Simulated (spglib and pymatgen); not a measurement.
# Ti₂VHO₆: a form to analyse

Given:

```
CELL_PARAMETERS angstrom
      8.65423     0.00000     0.00000
      0.00000     4.63117     0.00000
     -0.50683     0.00000    10.08992
ATOMIC_POSITIONS crystal
  Ti 0.09590 0.50000 0.38020
  Ti 0.90410 0.50000 0.61980
  Ti 0.90410 0.00000 0.11980
  Ti 0.09590 0.00000 0.88020
  Ti 0.22450 0.47530 0.12080
  Ti 0.77550 0.52470 0.87920
  Ti 0.77550 0.97530 0.37920
  Ti 0.22450 0.02470 0.62080
  V  0.40860 0.50880 0.85130
  V  0.59140 0.49120 0.14870
  V  0.59140 0.00880 0.64870
  V  0.40860 0.99120 0.35130
  H  0.59390 0.07640 0.94450
  H  0.40610 0.92360 0.05550
  H  0.40610 0.57640 0.55550
  H  0.59390 0.42360 0.44450
  O  0.07400 0.28030 0.20400
  O  0.92600 0.71970 0.79600
  O  0.92600 0.78030 0.29600
  O  0.07400 0.21970 0.70400
  O  0.24310 0.70370 0.28600
  O  0.75690 0.29630 0.71400
  O  0.75690 0.20370 0.21400
  O  0.24310 0.79630 0.78600
  O  0.90970 0.29020 0.45860
  O  0.09030 0.70980 0.54140
  O  0.09030 0.79020 0.04140
  O  0.90970 0.20980 0.95860
  O  0.76090 0.78710 0.55050
  O  0.23910 0.21290 0.44950
  O  0.23910 0.28710 0.94950
  O  0.76090 0.71290 0.05050
  O  0.58430 0.28520 0.95790
  O  0.41570 0.71480 0.04210
  O  0.41570 0.78520 0.54210
  O  0.58430 0.21480 0.45790
  O  0.40820 0.24840 0.69670
  O  0.59180 0.75160 0.30330
  O  0.59180 0.74840 0.80330
  O  0.40820 0.25160 0.19670
```

Reduce this cell to its standard setting and name the space group.

Monoclinic, point group 2/m, Pearson symbol mP40; the primitive cell holds 40 atoms. Sites, in one of the equivalent choices of origin:

Space group P2₁/c (No. 14); a = 8.6542 Å, b = 4.6312 Å, c = 10.1026 Å, α = γ = 90.00°, β = 92.88°

```tsv
atom	site	symmetry	x	y	z
Ti	4e	1	0.0959	0.0000	0.8802
Ti	4e	1	0.2245	0.4753	0.1208
V	4e	1	0.5914	0.4912	0.1487
H	4e	1	0.4061	0.9236	0.0555
O	4e	1	0.0740	0.2803	0.2040
O	4e	1	0.7569	0.2037	0.2140
O	4e	1	0.0903	0.7902	0.0414
O	4e	1	0.2391	0.2129	0.4495
O	4e	1	0.4157	0.7148	0.0421
O	4e	1	0.4082	0.2516	0.1967
```

Coordinates from mp-1195787 of the Materials Project (computed, not measured). Worked out with spglib and pymatgen to 0.01 Å.
